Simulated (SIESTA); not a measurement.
Worked example: self-consistent single point of SiC (P6_3mc, 4 atoms in the cell) in SIESTA.

Method of the run: LDA PW92, numerical atomic orbitals DZP, PseudoDojo LDA standard norm-conserving potentials (rewritten from UPF to PSML) (SIESTA).

```
SiC
1.0
    3.02065     0.00000     0.00000
   -1.51032     2.61596     0.00000
    0.00000     0.00000     4.95847
Si C
2 2
Direct
  0.33333   0.66667   0.49960
  0.66667   0.33333   0.99960
  0.33333   0.66667   0.87540
  0.66667   0.33333   0.37540
```

Reference input (self-consistent single point, DFT, GGA PBE, numerical atomic orbitals DZP, PseudoDojo PBE standard norm-conserving potentials (rewritten from UPF to PSML)): XC.functional = GGA; XC.authors = PBE; potentials = PseudoDojo PBE standard; PAO.BasisSize = DZP; PAO.EnergyShift = 0.01 Ry; MeshCutoff = 300 Ry; kgrid.MonkhorstPack = 13 13 7; OccupationFunction = FD; ElectronicTemperature = 10 K; MaxSCFIterations = 150; SCF.Mixer.Method = Pulay; SCF.Mixer.Weight = 0.2. This run's input differs from it in these lines:

```diff
@@ -1,2 +1,2 @@
-# files in the folder: Si.psml C.psml (PseudoDojo PBE standard)
+# files in the folder: Si.psml C.psml (PseudoDojo LDA standard)
 SystemName  SiC
@@ -24,4 +24,4 @@
 
-XC.functional                GGA
-XC.authors                   PBE
+XC.functional                LDA
+XC.authors                   PW92
 PAO.BasisSize                DZP
```

Log, with long lists cut:

```
        iscf     Eharris(eV)        E_KS(eV)     FreeEng(eV)     dDmax    Ef(eV) dHmax(eV)
   scf:    1     -538.325027     -557.195140     -557.195140  1.859109 -7.257382  5.775441
   scf:    2     -561.777621     -559.706561     -559.706561  0.083369 -6.842928  3.121122
   scf:    3     -561.109705     -560.699740     -560.699740  0.094184 -5.065347  0.120538
   scf:    4     -560.704460     -560.702343     -560.702343  0.012593 -5.012757  0.072782
   scf:    5     -560.703209     -560.702922     -560.702922  0.002638 -5.022026  0.006999
   scf:    6     -560.702941     -560.702932     -560.702932  0.001546 -5.022990  0.002051
   scf:    7     -560.702933     -560.702932     -560.702932  0.000543 -5.023994  0.000916
   scf:    8     -560.702932     -560.702932     -560.702932  0.000072 -5.023649  0.000059
   scf:    9     -560.702932     -560.702932     -560.702932  0.000008 -5.023631  0.000006
SCF Convergence by DM+H criterion
max |DM_out - DM_in|         :     0.0000076802
max |H_out - H_in|      (eV) :     0.0000061585
SCF cycle converged after 9 iterations

Using DM_out to compute the final energy and forces

siesta: E_KS(eV) =             -560.7029

siesta: E_KS - E_eggbox =      -560.7029

siesta: Atomic forces (eV/Ang):
     1    0.000065   -0.000038    0.059863
     2   -0.000065    0.000038    0.059863
     3    0.000061   -0.000036   -0.061413
     4   -0.000061    0.000036   -0.061413
   Tot    0.000000    0.000000   -0.003099
   Max    0.061413
   Res    0.035012    sqrt( Sum f_i^2 / 3N )
   Max    0.061413    constrained

Stress tensor Voigt[x,y,z,yz,xz,xy] (kbar):     -100.52     -100.53     -100.85       -0.00       -0.00       -0.00
(Free)E + p*V (eV/cell)     -558.2419
   [... lines left out ...]
siesta: FreeEng =      -560.702932
   [... lines left out ...]
siesta:    -0.062742   -0.000002    0.000000
siesta:    -0.000002   -0.062744   -0.000000
siesta:    -0.000000   -0.000000   -0.062945

siesta: Cell volume =         39.181236 Ang**3

siesta: Pressure (static):
siesta:                Solid            Molecule  Units
siesta:           0.00068409          0.00067719  Ry/Bohr**3
siesta:           0.06281040          0.06217717  eV/Ang**3
siesta:         100.63335063         99.61881660  kBar
```

The run converged in 9 iterations. Against the reference run the pressure goes from 19.14 to 10.06 GPa, the largest force goes from 0.070 to 0.061 eV/Å and the gap on the mesh goes from 2.259 to 2.157 eV.

The starting cell comes from a database of computed structures (which also holds hypothetical and non-ambient phases and stackings), without a prior relaxation at this level. Its lattice was rescaled by a random factor within 2.5 % of one. Values carry the incompleteness of an atom-centred basis. With a pressure of about 10 GPa the cell is away from its equilibrium volume at this level.

Cost on one core of a shared machine: roughly 70 s.
